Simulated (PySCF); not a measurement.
Gas-phase reaction: 2 SiH + 3 F₂ ⇌ SiH₂F₂ + SiF₄

Method: PySCF energies plus ideal-gas RRHO corrections (1 bar). Table values come from the NASA 1993 polynomials. After a fit of one offset per element over all species, the range-separated, M06-2X, PBE0/def2-QZVP and CCSD(T)/def2-TZVPP enthalpies, where run, lie to one side of the table for SiH₂F₂ (+16 kJ/mol): a fault of the table's entry, another state or a shared error of the levels is possible; this was not checked at source. † marks an energy on the PBE0/def2-TZVP geometry and frequencies; other levels use their own. 6-31G* has spherical d functions here. Open shells (unrestricted): SiH (multiplicity 2, electronic degeneracy 4); the rest are closed-shell singlets. Spin-orbit splitting is ignored; it lowers the true energy and changes the entropy of SiH. B3LYP is the form with VWN-RPA correlation. The harmonic model lacks anharmonicity and excited electronic states, which grow with temperature; levels with a mode under 35 cm⁻¹ are left out. The table's entry may be an old estimate for SiH, SiH₂F₂ (not checked at source).

log10 K (1 bar standard state):

```
T (K)  table  B3LYP/6-31G*  B3LYP/def2-TZVP†  BLYP/def2-TZVP†
-----  -----  ------------  ----------------  ---------------
600    250.9         230.2             239.6            228.9
800    182.1         166.6             173.7            165.7
1000   140.8         128.5             134.3            127.8
1200   113.4         103.2             108.0            102.6
1600    79.1          71.6              75.2             71.2
```
Ten kJ in ΔG° is worth 0.87 decades in K at 600 K and 0.33 at 1600 K.
